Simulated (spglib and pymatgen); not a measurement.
MnIr$_{3}$ structure problem

MnIr₃: hexagonal, a = 5.4708 Å, b = 5.4708 Å, c = 4.3291 Å, α = 90.00°, β = 90.00°, γ = 120.00°.

Q: Give the spacings of the planes (3 1 -1) and (3 -2 3) and the angle between them.

A: d(3 1 -1) = 1.257 Å, d(3 -2 3) = 1.124 Å, angle between normals 83.1°; both lie in the zone [1 -12 -9].

Q: Give the spacings of the planes (1 -1 1) and (-1 3 2) and the angle between them.

A: d(1 -1 1) = 3.196 Å, d(-1 3 2) = 1.380 Å, angle between normals 85.5°; both lie in the zone [-5 -3 2].

Q: Give the spacings of the planes (-2 3 1) and (-2 -1 3) and the angle between them.

A: d(-2 3 1) = 1.655 Å, d(-2 -1 3) = 1.124 Å, angle between normals 77.6°; both lie in the zone [524].

Coordinates from mp-865022 of the Materials Project (computed, not measured). Worked out with spglib and pymatgen to 0.01 Å.
